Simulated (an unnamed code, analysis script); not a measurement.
Entries from a set of simulations; values are calculated unless marked as measured.

**CaIrO3: spin spirals and exchange**

It takes space group Cmcm (No. 63, orthorhombic). Conventional cell: a = 3.147 Å, b = 9.869 Å, c = 7.302 Å, α = 90.00°, β = 90.00°, γ = 90.00°. Ca has 8 O at 2.33 to 2.51 Å nearest. Nearest to Ir lie 6 O at 1.97 to 2.05 Å. Nearest to O lie 2 Ir at 1.97 Å and 2 Ca at 2.33 Å. Nearest to O lie 2 Ir at 2.05 Å and 3 Ca at 2.46 to 2.51 Å. Farther neighbours and most contacts between anions are not listed.

```yaml
method: PBE with U = 2 eV on Ir d, PAW set soft_2; spin spirals by the generalised Bloch theorem, no spin–orbit coupling (and 2 further levels or steps)
program: the unnamed code and analysis script 1
settings_of_one_run: cutoff 420 eV, 12×12×4 k-mesh, Fermi-Dirac occupations, smearing width 0.05 eV, cone angle 90 °, directions locked on, wavevectors 6, starting moments 0 0 0.37 -0.37 0 0 0 0 0 0 μB
notes: The program’s warnings: filled band counts differ across k points and symmetry auto disabled. No spin model is given, since this treatment keeps to cells with one magnetic atom. States with other phases between the sublattices can lie lower than any point of this path.
lowest_point_of_the_path: q = (0, 0, -0.5), -12.2 meV a magnetic atom from q = 0
highest_point: 0.560 meV a magnetic atom
```

The state at q = (0, 0, -0.5) lies 12.2 meV a magnetic atom below the antiferromagnetic start, so that start is not the lowest state. The moments change by at most 5 % from their size at q = 0, so they are nearly rigid.

Wall times in the study that this comes from, which may hold more runs than are used here (unnamed code, CaIrO3, 10 atoms, cutoff 420 eV), on shared hosts:

| run | level | k-mesh | hardware | runs | wall time |
| --- | --- | --- | --- | --- | --- |
| SCF | PBE+U, spin-polarised | 10×10×4 | 1 thread of Arm Neoverse V2 | 2 | 2.2 to 3.3 min each |
| SCF, from a saved state | PBE+U, spin-polarised | 13×13×6 | 4 threads of Arm Neoverse V2 | 1 | 92 s |
| SCF, from a saved state | PBE+U, spin spiral | 12×12×4 | 4 threads of Arm Neoverse V2 | 6 | 12 to 19 min each |

Each time is that of one step. Some steps read the files of earlier runs, which need not all be listed here.

[Logs and program files are shortened in this print: banners, set-up blocks, solver, clock and traceback lines can be left out without a mark of their own.]

[Logs are printed without paths, hosts, clocks, repeated set-up lines and the standing remarks that a program may print on its own settings, such as how far it seeks lower states.]

[Hosts, paths, dates, database ids (printed as entryN), source tags and the programs' standing remarks are cut or masked in the printed files.]
